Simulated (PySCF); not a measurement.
Precursor series Mo Cl-CH3. All species are isolated molecules in the gas phase. One relaxed conformer stands for each flexible species; it need not be the lowest.

Calculation: B3LYP-D3(BJ)/def2-TZVP // PBE-D3(BJ)/def2-SVP (PySCF). All candidates: neutral, multiplicity 1. B3LYP has the VWN-RPA correlation part, as in Gaussian. 

```yaml
HOMO–LUMO gap: 2.82 eV
LUMO: -6.09 eV
dipole_moment: 0.00 D
```

Problem. Identify which member has these values.
(A) [Mo(Cl)5(CH3)]
(B) [Mo(Cl)(CH3)5]
(C) [Mo(Cl)6]
(D) [Mo(Cl)2(CH3)4]

Solution. C, [Mo(Cl)6]. The others give [Mo(Cl)5(CH3)]: 2.39 eV, -5.52 eV, 2.06 D; [Mo(Cl)(CH3)5]: 4.15 eV, -3.20 eV, 1.82 D; [Mo(Cl)2(CH3)4]: 3.01 eV, -4.18 eV, 1.21 D
